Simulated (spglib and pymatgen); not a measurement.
**LaMnFeGe₂ structure problem**

```cif
data_Fe2Ge4La2Mn2
_chemical_formula_sum 'La2 Mn2 Fe2 Ge4'
_space_group_name_H-M_alt 'I-4m2'
_space_group_IT_number 119
_space_group_name_Hall 'I -4 -2'
_cell_length_a 4.11059
_cell_length_b 4.11059
_cell_length_c 10.70227
_cell_angle_alpha 90.000
_cell_angle_beta 90.000
_cell_angle_gamma 90.000
loop_
_atom_site_label
_atom_site_type_symbol
_atom_site_symmetry_multiplicity
_atom_site_Wyckoff_symbol
_atom_site_fract_x
_atom_site_fract_y
_atom_site_fract_z
_atom_site_occupancy
La1 La 2 a 0.00000 0.00000 0.00000 1
Mn1 Mn 2 d 0.50000 0.00000 0.25000 1
Fe1 Fe 2 c 0.00000 0.50000 0.25000 1
Ge1 Ge 4 e 0.00000 0.00000 0.36994 1
```

Problem. Which lines does a powder of this crystal give with Cu Kα radiation (λ = 1.54184 Å)?

Solution. Simulated powder pattern, Cu Kα, λ = 1.54184 Å (kinematic, ideal powder, no thermal factors, no anomalous dispersion; the 30 strongest lines at most, above 1 %, up to 2θ = 90°):

```
2θ (°)  d (Å)  I/Imax (%)    hkl
------  -----  ----------  -----
23.18   3.837         3.6  (101)
30.76   2.907          28  (110)
33.25   2.694         100  (103)
33.49   2.676         3.9  (004)
35.14   2.554          79  (112)
44.06   2.055          58  (200)
46.11   1.969          11  (114)
47.92   1.898          28  (105)
56.30   1.634          44  (213)
56.46   1.630         3.1  (204)
60.94   1.520          20  (116)
64.07   1.453          18  (220)
67.12   1.395          20  (215)
70.38   1.338         6.6  (008)
72.75   1.300         5.1  (310)
74.13   1.279         9.6  (303)
74.26   1.277         1.3  (224)
75.22   1.263          16  (312)
78.75   1.215         4.0  (118)
82.50   1.169         3.1  (314)
83.83   1.154         5.5  (305)
86.88   1.121          15  (208)
```

The structure is the DFT-relaxed one (GGA, GGA+U or r2SCAN) of Materials Project entry mp-1223046. Worked out with spglib and pymatgen to 0.01 Å.
